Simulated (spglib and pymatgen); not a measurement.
## Ba₃FeRu₂O₉ structure problem

```cif
data_Ba6Fe2O18Ru4
_chemical_formula_sum 'Ba6 Fe2 Ru4 O18'
_space_group_name_H-M_alt 'P63/mmc'
_space_group_IT_number 194
_space_group_name_Hall '-P 6c 2c'
_cell_length_a 5.81254
_cell_length_b 5.81254
_cell_length_c 14.13902
_cell_angle_alpha 90.000
_cell_angle_beta 90.000
_cell_angle_gamma 120.000
loop_
_atom_site_label
_atom_site_type_symbol
_atom_site_symmetry_multiplicity
_atom_site_Wyckoff_symbol
_atom_site_fract_x
_atom_site_fract_y
_atom_site_fract_z
_atom_site_occupancy
Ba1 Ba 4 f 0.33333 0.66667 0.08901 1
Ba2 Ba 2 b 0.00000 0.00000 0.25000 1
Fe1 Fe 2 a 0.00000 0.00000 0.00000 1
Ru1 Ru 4 f 0.66667 0.33333 0.16030 1
O1 O 12 k 0.33714 0.16857 0.08224 1
O2 O 6 h 0.50895 0.01790 0.25000 1
```

**Question.** Which lines does a powder of this crystal give with Ag Kα radiation (λ = 0.560885 Å)?

**Answer.** Simulated powder pattern, Ag Kα, λ = 0.560885 Å (kinematic, ideal powder, no thermal factors, no anomalous dispersion; the 30 strongest lines at most, above 1 %, up to 2θ = 30°):

```csv
2θ (°),d (Å),I/Imax (%),hkl
6.78,4.742,4.9,(1 0 -1 1)
9.35,3.440,25,(1 0 -1 3)
11.07,2.906,100,(1 1 -2 0)
11.13,2.893,52,(1 0 -1 4)
13.06,2.465,18,(1 0 -1 5)
13.59,2.371,8.0,(2 0 -2 2)
14.51,2.220,22,(2 0 -2 3)
15.72,2.050,35,(2 0 -2 4)
17.16,1.880,14,(2 0 -2 5)
17.21,1.875,12,(1 0 -1 7)
18.29,1.764,8.6,(2 1 -3 3)
19.24,1.678,23,(3 0 -3 0)
19.27,1.675,24,(2 1 -3 4)
19.36,1.668,5.7,(1 0 -1 8)
20.47,1.579,11,(2 1 -3 5)
20.51,1.575,9.8,(2 0 -2 7)
21.56,1.500,5.8,(1 0 -1 9)
22.25,1.453,23,(2 2 -4 0)
22.36,1.446,6.9,(2 0 -2 8)
23.37,1.385,10,(2 1 -3 7)
24.30,1.333,7.0,(2 0 -2 9)
24.95,1.299,11,(3 1 -4 4)
25.02,1.295,5.3,(2 1 -3 8)
25.89,1.252,5.2,(3 1 -4 5)
26.77,1.211,5.8,(2 1 -3 9)
27.37,1.186,6.0,(4 0 -4 4)
28.27,1.148,5.4,(3 1 -4 7)
29.58,1.098,12,(4 1 -5 0)
29.60,1.098,6.4,(3 2 -5 4)
29.76,1.092,10,(1 1 -2 12)
```

The structure is the DFT-relaxed one (GGA, GGA+U or r2SCAN) of Materials Project entry mp-1214638. By spglib and pymatgen, symprec 0.01 Å.
